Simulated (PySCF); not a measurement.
Isomers of C2H6N2O. All species are isolated molecules in the gas phase. One relaxed conformer stands for each flexible species; it need not be the lowest. Strings in code marks are SMILES.

Excitations are Tamm–Dancoff values on a coarser integration grid. The basis has no diffuse functions, so Rydberg states are missing or too high.

A: `[H]/N=C(\N)CO` (N–C–C–O torsion -159°, C–C–O–H torsion 72°)
B: `NCNC=O`
C: `N(=C(\N)O)/C`
D: `N/C=N/CO` (C–N–C–O torsion 116°, N–C–O–H torsion 46°)
E: `N/C=N\CO` (C–N–C–O torsion -52°, N–C–O–H torsion -61°)
F: `NC/N=C/O`

Task: Rank these by T1 excitation (TDA) (lowest first), as PySCF with r2SCAN-D4/def2-TZVP gives it.

Result: E (4.58 eV), D (4.64 eV), F (4.80 eV), A (4.88 eV), C (5.20 eV), B (5.25 eV)
